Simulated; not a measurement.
# LiGeN (P6_3mc): excitons and absorption by GW and BSE

Wanted: the optical gap of LiGeN (P6_3mc), as against its quasiparticle gap.

Program: an electronic-structure code. Level of theory: G0W0 and the Bethe-Salpeter equation on PBE, plane waves, PAW. Results are calculated unless marked as measured.

## 1. The starting structure

The structure is hexagonal, space group P6_3mc (No. 186). Conventional cell: a = 3.012 Å, b = 3.012 Å, c = 9.419 Å, α = 90.00°, β = 90.00°, γ = 120.00°. Nearest to Li lie 3 N at 2.18 Å. Ge has 3 N at 2.00 Å nearest. N has 3 Ge at 2.00 Å and 3 Li at 2.18 Å nearest. Farther neighbours and most contacts between anions are not listed.

Coordinates:

```cif
data_structure
_symmetry_space_group_name_H-M 'P6_3mc'
_symmetry_Int_Tables_number 186
_cell_length_a 3.0124
_cell_length_b 3.0124
_cell_length_c 9.4195
_cell_angle_alpha 90.000
_cell_angle_beta 90.000
_cell_angle_gamma 120.000
_cell_volume 74.03
loop_
_atom_site_label
_atom_site_type_symbol
_atom_site_symmetry_multiplicity
_atom_site_Wyckoff_symbol
_atom_site_fract_x
_atom_site_fract_y
_atom_site_fract_z
_atom_site_occupancy
Li1 Li 2 b 0.66667 0.33333 0.74339 1
Ge1 Ge 2 a 0.00000 0.00000 0.49802 1
N1 N 2 b 0.33333 0.66667 0.60322 1
```

The cell and positions are those that the Materials Project relaxed with its own functionals (PBE, PBE+U or r2SCAN), kept fixed.

## 2. G0W0 for the gap opening

Now the one-shot GW correction: screening in the RPA, then the self-energy of the levels asked for. This step takes PAW set soft_1 files.

This step: G0W0 on PBE, plane waves, PAW; PAW set soft_1.

Input file input.yaml:

```yaml
crystal:
  lattice:
    - [3.0124085355, 0.0, 0.0]
    - [-1.5062042677, 2.6088223183, 0.0]
    - [0.0, 0.0, 9.419459]
  atoms:
    - { symbol: Li, position: [0.66666667, 0.33333333, 0.743392] }
    - { symbol: Li, position: [0.33333333, 0.66666667, 0.243392] }
    - { symbol: Ge, position: [0.0, 0.0, 0.498023] }
    - { symbol: Ge, position: [0.0, 0.0, 0.998023] }
    - { symbol: "N", position: [0.33333333, 0.66666667, 0.603223] }
    - { symbol: "N", position: [0.66666667, 0.33333333, 0.103223] }
kpoints:
  mp_grid: { grid: [6, 6, 2] }
hamiltonian:
  xc: pbe
  pseudopotentials: { kind: paw, paw: { folder: soft_1 } }
scf:
  occupations: { method: fixed }
gw:
  n_empty_bands: 308
  ecut_chi: 150.0
  qp_bands: [v2, c2]
  qp_kpoints: band_edges
  screening: { model: contour_deformation }
```

Started as:

```
dft run input.yaml --threads 2 --pin off --max-ram 92160MiB --backend cuda --events-out ev --progress --plain --runs-dir out --devices 1 --max-vram 13GiB
```

Numbers of over 12 decimals in the logs are rounded to 6 here.

The program printed:

```text
GPUs: using 1 of 1 available (devices: 1).
Engine: dft, x86_64-unknown-linux-gnu
Pseudopotentials: kind: paw
Pseudopotential: Li, paw, valence charge 3, recommended cutoff 420 eV (normal), soft_1/Li.paw
Pseudopotential: Ge, paw, valence charge 14, recommended cutoff 420 eV (normal), soft_1/Ge.paw
Pseudopotential: N, paw, valence charge 5, recommended cutoff 420 eV (normal), soft_1/N.paw
Functional definition: PBE
  parameter kappa = 0.804
  parameter beta = 0.066725
  exchange = pbe_x(kappa = kappa, mu = beta*pi^2/3)
  correlation = pbe_c(beta = beta)
device memory: the entry about to start is reckoned to put 0.8 GiB on a device that reports 43.4 GiB free (of which the cap on the GPU budget leaves the run 13.0 GiB)
GPU FFT provider: cuFFT
GPU libraries: cuBLAS 13.8.2, cuFFT 12.4.0, cuSOLVER 12.3.4
Crystal: 6 atoms, lattice volume = 74.026 Å³
Basis set: ecut = 420 eV, 1399 PW (Γ)
Bands: 28, of which v1, the nominal top of the filled ones, is band 22 counted from 1 (21 counted from 0)
Symmetry: 12 space group operations
Space group: P63mc (ITA 186), of the structure as read, at distance tolerance 4.2e-5 Å
k-points: 14 of 72
Non-local potential: Li, projectors of the file, l = 0: 3, l = 1: 2, l = 2: 1
Non-local potential: Ge, projectors of the file, l = 0: 2, l = 1: 2, l = 2: 3, l = 3: 1
Non-local potential: N, projectors of the file, l = 0: 2, l = 1: 2, l = 2: 1
PAW form: soft (Blöchl's): semilocal exchange-correlation on the pseudo side does not see the compensation charge
PAW one-centre angular grid: Li, 110 points (default); XC on 96 Gauss nodes
PAW one-centre angular grid: Ge, 590 points (default); XC on 64 Gauss nodes
[...]
gw.qp_kpoints: band_edges: 12 of 14 stored k-points solved, in 1 pass; an edge of the gap read off the rows below is read off those points alone
    valence top: of the k-points left out ik 5 came nearest to being solved in a further pass, in band 21 (counted from 1, as in the quasiparticle table): it holds the edge there only if its correction is more favourable than any solved in that band by at least 0.636 eV; those differ by 0.297 eV
    conduction bottom: of the k-points left out ik 11 came nearest to being solved in a further pass, in band 24 (counted from 1, as in the quasiparticle table): it holds the edge there only if its correction is more favourable than any solved in that band by at least 1.229 eV; those differ by 0.375 eV
    ik  band        ε_KS         Σx   Σc(E_QP)       V_xc       Z   E_QP_lin       E_QP  E_QP is
     0    21      6.4833   -21.5983     2.8404   -18.3506  0.7358     6.0732     6.0761  root
     0    22      7.3003   -18.4841     2.3592   -15.6312  0.7336     6.8016     6.8066  root
     0    23     10.1465    -9.7921    -4.1100   -14.2555  0.7799    10.5015    10.4998  root
     0    24     11.1052   -10.2162    -4.6175   -15.3413  0.7706    11.6170    11.6128  root
     1    21      6.4827   -21.5990     2.8402   -18.3522  0.7358     6.0732     6.0760  root
     1    22      6.4827   -21.5990     2.8402   -18.3522  0.7358     6.0732     6.0760  root
     1    23     10.7690   -10.3579    -4.3766   -15.1913  0.7717    11.2288    11.2257  root
     1    24     10.7690   -10.3579    -4.3766   -15.1913  0.7717    11.2288    11.2257  root
[...]
13    21      6.8044   -15.8717     1.4516   -13.7431  0.7562     6.1180     6.1274  root
    13    22      6.8044   -15.8717     1.4516   -13.7431  0.7562     6.1180     6.1274  root
    13    23     10.0211    -8.6289    -3.6610   -12.4793  0.7719    10.2109    10.2104  root
    13    24     10.0211    -8.6289    -3.6610   -12.4793  0.7719    10.2109    10.2104  root
[key lines of the parts left out:]
SCF converged after 8 iterations
Free energy (F): -9769.099719 eV
Fermi energy:    7.578000 eV
```

Wall time 19 s (1 × NVIDIA H100 80GB HBM3 (shared by 6 runs) with 2 threads of AMD EPYC 7R13 (Zen 3), shared host); peak memory 1.4 GiB.

This step gave:

| Item | Value |
| --- | --- |
| bands summed | 330 |
| RPA ε∞ on this mesh (eigenvalues) | 5.782, 8.545, 8.545 |
| plane waves in the screening matrix | 289 |
| q-points in the mesh | 72 |
| G0W0 gap on the mesh | 2.137 eV |
| k of the valence top | 0.1667, 0.1667, 0 |
| k of the conduction bottom | 0, -0.5, 0 |
| starting gap on the mesh | 1.467 eV |
| Z at the valence top | 0.7421 |
| Z at the conduction bottom | 0.7747 |
| least direct G0W0 gap on the computed points | 3.278 eV |

The gap on the mesh goes from 1.47 eV to 2.14 eV, a correction of +0.67 eV. Between the two edge states, bare exchange in place of the xc potential would open the gap by 6.01 eV, and correlation takes back 5.34 eV.

The least gap on the mesh changes by +0.670 eV and the levels at the start's least direct gap part by 0.824 eV; the latter is taken as a rigid shift (scissors) of the empty bands in the next step.

## 3. Excitons and spectrum

Optical absorption needs the electron-hole interaction, solved here in a basis of vertical transitions on the mesh. The screening is rebuilt for this mesh, statically, with 120 empty bands and 150 eV, which need not match the G0W0 run that gave the shift.

This step: Bethe-Salpeter equation with static RPA screening on PBE, plane waves, PAW; PAW set soft_1.

input.yaml, as its differences from that of step 2:

```diff
@@ -20,6 +20,14 @@
 gw:
-  n_empty_bands: 308
-  ecut_chi: 150.0
-  qp_bands: [v2, c2]
-  qp_kpoints: band_edges
-  screening: { model: contour_deformation }
+  n_empty_bands: 120
+  ecut_chi: 150
+  qp_bands: [v1, c1]
+  qp_kpoints: []
+  bse:
+    transition_bands: [v6, c6]
+    qp_source: scissors
+    spin: both
+    broadening: 0.15
+    e_max: 9
+    de: 0.1
+    n_excitons: 12
+    scissors: 0.824
```

The program printed:

```text
GPUs: using 1 of 1 available (devices: 1).
[...]
GPU FFT provider: cuFFT
GPU libraries: cuBLAS 13.8.2, cuFFT 12.4.0, cuSOLVER 12.3.4
Crystal: 6 atoms, lattice volume = 74.026 Å³
Basis set: ecut = 420 eV, 1399 PW (Γ)
Bands: 28, of which v1, the nominal top of the filled ones, is band 22 counted from 1 (21 counted from 0)
Symmetry: 12 space group operations
[...]
k-points: 14 of 72
[...]
GPU buffer pool allocated for 36864 grid points (all kernels)
[...]
SCF iter   1: F=—  HF=-9769.977535 eV  |F-HF|=—  |Δ(HF+E_count)|=         —  Δρ=6.83e-2  dr2=3.07e0  ethr=3.10e-3  ⟨swp⟩=4.0  Hψ=1438  notcnv=0  defer=33
[...]
SCF iter   8: F=-9769.099719 eV  HF=-9769.099719 eV  |F-HF|=4.58e-8  |Δ(HF+E_count)|=   2.17e-6  Δρ=7.52e-6  dr2=3.68e-8  ethr=2.27e-10  ⟨swp⟩=6.4  Hψ=1450  notcnv=0
SCF 1 converged in 8 iterations: F = -9769.099719 eV  dr2 = 3.68e-8
[...]
NSCF: frozen V_eff on 14 k-points, pencils in batches of 32, up to order 112
[...]
NSCF: frozen V_eff on 14 k-points
G₀W₀ screening: q 1/14
[... further progress lines ...]
BSE kernel: spin channel 1/2
BSE solve: spin channel 1/2
BSE kernel: spin channel 2/2
BSE solve: spin channel 2/2
SCF converged after 8 iterations
Free energy (F): -9769.099719 eV
[...]
Internal energy: -9769.099719 eV  (E = F + TS)
E sigma→0 (E₀):  -9769.099719 eV
Fermi energy:    7.578000 eV
[...]
--- Band table (eV; the first three rows and the last of 14) ---
  k-point 0: bands = [... 18 lower, 6.4820, 6.4833, 6.4833, 7.3003, 10.1465, 11.1052, 14.7704, 15.1786, ... 2 higher]
  k-point 1: bands = [... 18 lower, 6.4827, 6.4827, 6.4827, 6.4827, 10.7690, 10.7690, 14.9735, 14.9735, ... 2 higher]
  k-point 2: bands = [... 18 lower, 5.5700, 6.0101, 6.0361, 7.5131, 11.2091, 12.3259, 13.5923, 13.8388, ... 2 higher]
  k-point 13: bands = [... 18 lower, 4.4853, 4.4853, 6.8044, 6.8044, 10.0211, 10.0211, 12.0109, 12.0109, ... 2 higher]
--- G₀W₀: static screening alone, 72 q-points, 120 empty bands' worth ---
[...]
no quasiparticle row is asked (gw.qp_kpoints: []): no self-energy is formed
--- BSE, the full Hamiltonian: transition bands 17..28 (1-based), QP source scissors Δ = 0.8240 eV, η = 0.1500 eV ---
  direct gap over the transition bands E_g = 3.2772 eV
  independent-particle ε₂ (isotropic): the first peak in photon energy that reaches 0.5 of the largest value on the photon grid stands at 4.2000 eV
  singlet: D = 2604 transitions (at most N_k N_v N_c = 72·6·8), matrices of 9.11 MB by symmetry, their asymmetry as assembled 2.11e-13
    solver: dense (2604 poles)
    ε₂ (isotropic): the first peak in photon energy that reaches 0.5 of the largest value on the photon grid stands at 3.2000 eV
    lowest excitons Ω (binding E_g − Ω): Ω1 = 2.9913 eV (0.2859 eV) Ω2 = 2.9913 eV (0.2859 eV) Ω3 = 3.0205 eV (0.2568 eV)
  triplet (exchange-off; dark — its exciton energies are the physical product): D = 2604 transitions (at most N_k N_v N_c = 72·6·8), matrices of 9.11 MB by symmetry, their asymmetry as assembled 2.11e-13
    solver: dense (2604 poles)
[...]
```

Run time: 22 s. Hardware: 1 × NVIDIA H100 80GB HBM3 (shared by 6 runs) with 2 threads; peak memory 1.3 GiB.

Numbers from this step:

```yaml
rpa_eps_infinity_on_this_mesh_eigenvalues: 5.773, 8.529, 8.529
lowest_singlet_exciton: 2.991 eV
binding_of_the_lowest_state_below_the_direct_gap: 0.2859 eV
first_strong_exciton_over_a_fiftieth_of_the_strongest_listed: 2.991 eV
direct_gap_of_the_transition_levels: 3.277 eV
transitions_in_the_window: 2604
lowest_triplet_exciton: 2.938 eV
triplet_binding: 0.3391 eV
```

The binding is 0.90 times the screened Coulomb term of one mesh cell (0.32 eV), so it is not shown settled.

The lowest singlet stands at 2.991 eV, 0.286 eV under the least direct gap on its mesh.

Singlet. Lines of the exciton spectrum (strongest = 100):

```
position (eV)  lines merged                   label  weight, relative
        2.991             2        binding 0.286 eV               100
        3.020             1        binding 0.257 eV               0.0
        3.115             2        binding 0.162 eV               0.0
        3.151             1        binding 0.127 eV                14
        3.172             2        binding 0.105 eV                94
        3.175             2        binding 0.102 eV               0.0
        3.410             1  0.132 eV above the gap                15
        3.419             1  0.141 eV above the gap               0.0
```

Labels count from the least direct gap. A state built on deeper or higher bands can be bound though it lies near or above that gap.

The ε₂ has structure finer than the step of the table below, so its rows give means over 0.5 eV, whole bins alone (the curve runs from 0 to 9 eV). Peaks (eV: height): BSE xx=yy 3.50: 18.7, 5.10: 10.4, 5.60: 14.6, 8.00: 7.29; BSE zz 4.20: 11.5, 5.40: 6.44, 6.00: 6.66, 8.20: 4.79; no interaction, no local fields xx=yy 4.20: 18.7, 6.00: 13.0, 6.70: 11.0, 8.20: 8.21; no interaction, no local fields zz 4.50: 12.3, 6.20: 8.37, 6.80: 9.49, 7.90: 9.50.

Lorentzian half-width 0.15 eV; transition window only. Limits: finite bands, cutoff and mesh; no spin-orbit coupling; exciton not shown settled in the k mesh. The ε₂ by photon energy; means over each step:

```csv
photon energy (eV),BSE xx=yy,BSE zz,"no interaction, no local fields xx=yy","no interaction, no local fields zz"
0.5,0.0680,0.0288,0.0420,0.0253
1.0,0.154,0.0637,0.0915,0.0547
1.5,0.293,0.115,0.161,0.0946
2.0,0.597,0.210,0.280,0.159
2.5,1.87,0.473,0.556,0.293
3.0,10.4,2.29,2.09,0.824
3.5,15.4,5.84,6.56,3.92
4.0,9.40,9.34,14.2,6.47
4.5,7.32,4.51,11.6,9.23
5.0,9.31,2.91,6.52,2.62
5.5,11.5,5.20,7.14,4.90
6.0,8.66,5.57,10.7,6.43
6.5,7.35,5.08,8.88,7.84
7.0,3.87,2.80,8.97,7.36
7.5,5.33,3.28,4.98,5.22
8.0,6.04,4.18,6.75,8.31
8.5,2.88,3.82,6.97,5.92
```

## 4. The same with G0W0 levels in place of the rigid shift

Each level now takes its own G0W0 correction in place of one rigid shift; window or cutoffs may differ too, as the input shows.

input.yaml, as its differences from that of step 3:

```diff
@@ -20,14 +20,13 @@
 gw:
-  n_empty_bands: 120
+  n_empty_bands: 220
   ecut_chi: 150
   qp_bands: [v1, c1]
-  qp_kpoints: []
+  screening: { model: contour_deformation }
   bse:
-    transition_bands: [v6, c6]
-    qp_source: scissors
+    transition_bands: [v6, c4]
+    qp_source: gw
     spin: both
     broadening: 0.15
-    e_max: 9
-    de: 0.1
+    e_max: 7
+    de: 0.05
     n_excitons: 12
-    scissors: 0.824
```

The program printed:

```text
GPUs: using 1 of 1 available (devices: 1).
[...]
GPU FFT provider: cuFFT
GPU libraries: cuBLAS 13.8.2, cuFFT 12.4.0, cuSOLVER 12.3.4
Crystal: 6 atoms, lattice volume = 74.026 Å³
Basis set: ecut = 420 eV, 1399 PW (Γ)
Bands: 28, of which v1, the nominal top of the filled ones, is band 22 counted from 1 (21 counted from 0)
Symmetry: 12 space group operations
[...]
k-points: 14 of 72
[...]
GPU buffer pool allocated for 36864 grid points (all kernels)
[...]
SCF iter   1: F=—  HF=-9769.977535 eV  |F-HF|=—  |Δ(HF+E_count)|=         —  Δρ=6.83e-2  dr2=3.07e0  ethr=3.10e-3  ⟨swp⟩=4.0  Hψ=1438  notcnv=0  defer=33
[...]
SCF iter   8: F=-9769.099719 eV  HF=-9769.099719 eV  |F-HF|=4.58e-8  |Δ(HF+E_count)|=   2.17e-6  Δρ=7.52e-6  dr2=3.68e-8  ethr=2.27e-10  ⟨swp⟩=6.4  Hψ=1450  notcnv=0
SCF 1 converged in 8 iterations: F = -9769.099719 eV  dr2 = 3.68e-8
[...]
0    19      6.4820   -21.5991     2.9243   -18.3538  0.7358     6.1593     6.1611  root
     0    20      6.4833   -21.5983     2.9256   -18.3506  0.7358     6.1594     6.1612  root
     0    21      6.4833   -21.5983     2.9256   -18.3506  0.7358     6.1594     6.1612  root
     0    22      7.3003   -18.4841     2.4281   -15.6312  0.7335     6.8719     6.8755  root
     0    23     10.1465    -9.7921    -4.0380   -14.2555  0.7798    10.5743    10.5719  root
     0    24     11.1052   -10.2162    -4.5339   -15.3413  0.7705    11.7023    11.6964  root
[...]
13    23     10.0211    -8.6289    -3.6098   -12.4793  0.7718    10.2625    10.2617  root
    13    24     10.0211    -8.6289    -3.6098   -12.4793  0.7718    10.2625    10.2617  root
    13    25     12.0109    -7.6313    -4.4856   -12.4185  0.7409    12.3151    12.3125  root
    13    26     12.0109    -7.6313    -4.4856   -12.4185  0.7409    12.3151    12.3125  root
[...]
direct gap over the transition bands E_g = 3.2707 eV
[...]
solver: dense (1728 poles)
[...]
solver: dense (1728 poles)
[...]
[key lines of the parts left out:]
SCF converged after 8 iterations
Free energy (F): -9769.099719 eV
Fermi energy:    7.578000 eV
```

The job ended after 22 s (1 × NVIDIA H100 80GB HBM3 (shared by 6 runs) with 2 threads; peak memory 1.4 GiB; 34 s of CPU time).

This step gave:

```
RPA ε∞ on this mesh (eigenvalues)                              : 5.780, 8.541, 8.541
lowest singlet exciton                                         : 2.987 eV
binding of the lowest state below the direct gap               : 0.2836 eV
first strong exciton (over a fiftieth of the strongest listed) : 2.987 eV
direct gap of the transition levels                            : 3.271 eV
transitions in the window                                      : 1728
lowest triplet exciton                                         : 2.940 eV
triplet binding                                                : 0.3304 eV
```

The binding is 0.89 times the screened Coulomb term of one mesh cell (0.32 eV), so it is not shown settled.

The lowest singlet stands at 2.987 eV, 0.284 eV under the least direct gap on its mesh; the first exciton run gave 2.991 eV and 0.286 eV.

(Continued in part 2 of 2.)

[Paths, hosts, dates, memory and timing lines, banners, echoed tables and standing remarks are left out of the program output.]

[Logs are printed without paths, hosts, clocks, repeated set-up lines and the standing remarks that a program may print on its own settings, such as how far it seeks lower states.]

[Runs of the session that timed out or met a known fault of the program may be left out.]

[Cells called generated may have been cut or substituted from an entry of the Crystallography Open Database or the Materials Project.]

[Hosts, paths, dates, database ids (printed as entryN), source tags and the programs' standing remarks are cut or masked in the printed files.]
